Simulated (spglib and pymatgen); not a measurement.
```
CELL_PARAMETERS angstrom
      4.38212     0.00000     0.00000
      0.00000     4.38212     0.00000
      0.00000     0.00000    10.01603
ATOMIC_POSITIONS crystal
  Ce 0.00000 0.50000 0.25082
  Ce 0.50000 0.00000 0.74918
  Ga 0.00000 0.00000 0.50000
  Ga 0.50000 0.50000 0.50000
  Ga 0.00000 0.50000 0.87480
  Ga 0.50000 0.00000 0.12520
  Pd 0.00000 0.00000 0.00000
  Pd 0.50000 0.50000 0.00000
  Pd 0.00000 0.50000 0.62876
  Pd 0.50000 0.00000 0.37124
```

Problem. Give it as an XYZ file.

Solution. 
```xyz
10
Lattice="4.3821 0.0000 0.0000 0.0000 4.3821 0.0000 0.0000 0.0000 10.0160" Properties=species:S:1:pos:R:3 pbc="T T T"
Ce     0.0000     2.1911     2.5122
Ce     2.1911     0.0000     7.5038
Ga     0.0000     0.0000     5.0080
Ga     2.1911     2.1911     5.0080
Ga     0.0000     2.1911     8.7620
Ga     2.1911     0.0000     1.2540
Pd     0.0000     0.0000     0.0000
Pd     2.1911     2.1911     0.0000
Pd     0.0000     2.1911     6.2977
Pd     2.1911     0.0000     3.7184
```

Structure: Materials Project mp-1095071, relaxed with DFT. (spglib and pymatgen; tolerance 0.01 Å.)
